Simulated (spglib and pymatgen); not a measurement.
Space group Pbcn (No. 60); a = 7.287 Å, b = 10.672 Å, c = 5.963 Å, α = 90.00°, β = 90.00°, γ = 90.00°

| atom | site | symmetry | x | y | z |
|---|---|---|---|---|---|
| Mg | 4c | .2. | 0.0000 | 0.4416 | 0.2500 |
| Te | 8d | 1 | 0.1343 | 0.1540 | 0.0085 |
| O | 4c | .2. | 0.0000 | 0.0610 | 0.2500 |
| O | 8d | 1 | 0.3509 | 0.0652 | 0.0508 |
| O | 8d | 1 | 0.1897 | 0.2935 | 0.1873 |

Task: Treat the ions as point charges Mg +2, Te +4, O -2: what are the Madelung potentials and the lattice sum per formula unit?

Result: Ewald energy -299.74 eV per MgTe2O5 (-28921 kJ/mol). Potentials: Mg (4c) -29.85 V, Te (8d) -38.87 V, O (4c) 26.18 V, O (8d at 0.351, 0.065, 0.051) 20.30 V, O (8d at 0.190, 0.293, 0.187) 23.82 V (zero of potential: the cell average). This is the point-charge term alone, without repulsion, polarisation or covalency.

Structure: Materials Project mp-5746, relaxed with DFT. Analysis: spglib and pymatgen, 0.01 Å.
